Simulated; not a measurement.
# AgS (built on the sites of a database entry of CuO): Grüneisen parameters, part 2 of 2

Wanted: mode Grüneisen parameters of AgS (built on the sites of a database entry of CuO).

DFT PBEsol, scalar-relativistic, plane waves, PAW.

So far, highest frequency on the path or at a solved wavevector (cm⁻¹): step 2 (phonons on a q mesh) 269; step 4 (phonons at the other volume, volume ratio 0.97) 288.

The structure was built from a prototype and need not be the compound's stable phase.

## 5. Relaxing at another volume, volume ratio 1.03

The volume is scaled by 1.03 and held; symmetry leaves nothing to relax, so this is a single point. The modes can then be followed against volume.

input.yaml

```yaml
crystal:
  lattice:
    - [0.0, 2.6157495737, 2.6157495737]
    - [2.6157495737, 0.0, 2.6157495737]
    - [2.6157495737, 2.6157495737, 0.0]
  atoms:
    - { symbol: Ag, position: [0.0, 0.0, 0.0] }
    - { symbol: S, position: [0.5, 0.5, 0.5] }
kpoints:
  mp_grid: { grid: [12, 12, 12] }
hamiltonian:
  xc: pbesol
scf:
  occupations: { method: methfessel_paxton, width: 0.15 }
output:
  forces: true
  stress: true
  eigenvalues: true
```

Launch:

```sh
dft run input.yaml --threads 4 --pin off --max-ram 7168MiB --backend cpu --events-out ev --progress --plain --runs-dir out
```

Numbers of over 12 decimals in the logs are rounded to 6 here.

The program printed:

```text
[...]
Crystal: 2 atoms, lattice volume = 35.795 Å³
Basis set: ecut = 420 eV, 725 PW (Γ), exchange–correlation on 50×50×50 points (8 copies of the dense FFT grid, shifted against one another)
Bands: 17, of which v1, the nominal top of the filled ones, is band 13 counted from 1 (12 counted from 0)
Symmetry: 48 space group operations
[...]
k-points: 72 of 1728
[...]
--- Band table (eV; the first three rows and the last of 72) ---
  k-point 0: bands = [... 9 lower, 7.2030, 10.2796, 10.2796, 10.2796, 13.8298, 21.4915, 21.4915, 21.4915]
  k-point 1: bands = [... 9 lower, 7.2327, 9.8704, 10.4516, 10.4516, 14.3197, 20.7068, 21.4308, 21.4308]
  k-point 2: bands = [... 9 lower, 7.3255, 9.1559, 10.8807, 10.8807, 15.2681, 19.6968, 20.9402, 20.9402]
  k-point 71: bands = [... 9 lower, 8.2651, 8.5896, 8.5896, 9.5018, 16.4171, 19.3979, 19.5811, 19.5811]
[key lines of the parts left out:]
SCF converged after 6 iterations
Free energy (F): -8407.102482 eV
Fermi energy:    11.310264 eV
P = ⅓ Tr σ = -2.8084 GPa (-28.084 kbar)
```

Run time: 0.81 s. Hardware: 4 threads of Arm Neoverse V1, shared host; peak memory 0.33 GiB.

This step gave:

```
pressure        : -2.808 GPa
volume per atom : 17.90 Å³
```

The run ends at a pressure of -2.81 GPa.

## 6. Phonons at the other volume, volume ratio 1.03

The phonons are repeated at this volume on the same k and q meshes.

input.yaml, the sections that differ from step 5:

```yaml
output:
  eigenvalues: true
phonons:
  method: dfpt
  qmesh: [4, 4, 4]
  temperatures: { t_max: 1000, t_step: 50 }
  qpath:
    path:
      - [[0.0, 0.0, 0.0], [0.5, 0.0, 0.5], [0.625, 0.25, 0.625]]
      - [[0.375, 0.375, 0.75], [0.0, 0.0, 0.0], [0.5, 0.5, 0.5], [0.5, 0.25, 0.75], [0.5, 0.0, 0.5]]
    npoints: 10
# crystal, kpoints, hamiltonian, scf: as in step 5
```

The program printed:

```text
[...]
Crystal: 2 atoms, lattice volume = 35.795 Å³
Basis set: ecut = 420 eV, 725 PW (Γ), exchange–correlation on 50×50×50 points (8 copies of the dense FFT grid, shifted against one another)
Bands: 17, of which v1, the nominal top of the filled ones, is band 13 counted from 1 (12 counted from 0)
Symmetry: 48 space group operations
k-points: 72 of 1728
[...]
k-point 71: bands = [... 9 lower, 8.2650, 8.5896, 8.5896, 9.5018, 16.4171, 19.3979, 19.5810, 19.5810]
[...]
ASR residual: 4.878e-5 → 0.000e0 eV/Å²; symmetrization residual: 1.814e-6 eV/Å²
  ASR residual per site (eV/Å²): 4.88e-5 6.89e-6
  Γ frequencies (cm⁻¹): 0.00 0.00 0.00 221.23 221.23 221.23
--- Phonons (arbitrary-q DFPT): 8 irreducible q on the 4×4×4 mesh ---
[...]
interpolated dispersion: 62 rows × 6 modes
[...]
[key lines of the parts left out:]
SCF converged after 9 iterations
Free energy (F): -8407.102482 eV
Fermi energy:    11.310290 eV
```

Wall time 4 min (4 threads); peak memory 2.3 GiB.

This step gave:

* sum-rule residual before enforcement: 4.88e-5 eV/Å²
* lowest frequency on the path: -134.7 cm⁻¹
* highest frequency on the path or at a solved wavevector: 251.4 cm⁻¹
* highest optical mode at the zone centre (no LO-TO term): 221.2 cm⁻¹
* lowest optical zone-centre mode: 221.2 cm⁻¹
* lowest mode on the q mesh (acoustic modes at Γ apart): -138.2 cm⁻¹

The highest optical mode at the zone centre (no LO-TO term) is 221.2 cm⁻¹, -16.3 cm⁻¹ against the base run.

## 7. Grüneisen parameters

The Grüneisen parameter of a mode is minus the logarithmic change of its frequency with volume, −d ln ω / d ln V; weighted by heat capacity it gives the expansion.

This step gave:

* bulk modulus: 103 GPa

Phonon branches along the path, in cm⁻¹:

```tsv
point	branch 1	branch 2	branch 3	branch 4	branch 5	branch 6
Γ	0	0	0	238	238	238
halfway	41	41	75	130	236	236
X	55	55	92	252	252	265
halfway	61	69	94	240	240	268
U	61	94	98	199	213	267
jump to K	61	94	98	199	213	267
halfway	-82	48	120	122	179	233
Γ	0	0	0	238	238	238
halfway	59	59	106	182	182	217
L	-103	-103	115	115	146	229
halfway	48	93	119	131	195	239
W	62	76	76	123	247	247
halfway	62	75	93	201	251	265
X	55	55	92	252	252	265
```

The same for volume x 0.97:

```tsv
point	branch 1	branch 2	branch 3	branch 4	branch 5	branch 6
Γ	0	0	0	255	255	255
X	54	54	92	270	270	285
U	65	96	102	218	233	286
K	65	96	102	218	233	286
Γ	0	0	0	255	255	255
L	-82	-82	122	122	154	246
W	76	76	103	131	266	266
X	54	54	92	270	270	285
```

The same for volume x 1.03:

```tsv
point	branch 1	branch 2	branch 3	branch 4	branch 5	branch 6
Γ	0	0	0	221	221	221
X	55	55	91	234	234	246
U	58	93	94	180	195	250
K	58	93	94	180	195	250
Γ	0	0	0	221	221	221
L	-118	-118	108	108	139	212
W	-42	77	77	115	229	229
X	55	55	91	234	234	246
```

The first set of phonon branches as a text plot (rows in cm⁻¹):

```
    279 |
    262 |         **********                                *****
    244 |****  ***** ***    ***  ********            ************
    227 | *  **         **     **   **   ***  *******   *     *
    209 |  *     *       **       ***      ***         *
    191 |                 ***    ***                  *
    174 |                    ****           *        *       *
    156 |   *   *          *                 *              *
    138 |      *            **** *            *********
    121 |    **            ******            * *************
    103 |        ***    ***      *          *           *
     86 |       *   ****** **     **       *         ***** ******
     68 |   **** ***   ****  **           *         *   ********
     50 |  *    *   ***        ******    *****        **       **
     33 | * ****                 *****   *
     15 | **               *         *  *     *      *
     -3 |*                            **
    -20 |
    -38 |                                          *
    -55 |                                           *
    -73 |                       *              *
    -91 |                   *                   * **
   -108 |                                        *
   -126 |                    ***
         Γ           X  U|K            Γ         L        W     X
```

## 8. Summary of results

| Quantity | Value |
| --- | --- |
| bulk modulus | 103 GPa |

In words: No expansion is given, because modes are imaginary at one volume or more. The highest optical mode at Γ goes from 255 to 221 cm⁻¹ as the cell grows, a Grüneisen parameter of 2.34. Branches are matched by rank, so values near crossings are rough. With no gap, or one that is small against the smearing, the frequencies hang on the k mesh and the smearing, most of all near Kohn anomalies. The phonon runs are without spin polarisation, although the cell has an odd electron count. The starting cell was built on a prototype and not taken from a measurement, so the phase need not exist.

[Logs are printed without paths, hosts, clocks, repeated set-up lines and the standing remarks that a program may print on its own settings, such as how far it seeks lower states.]

[Hosts, paths, dates, database ids (printed as entryN), source tags and the programs' standing remarks are cut or masked in the printed files.]
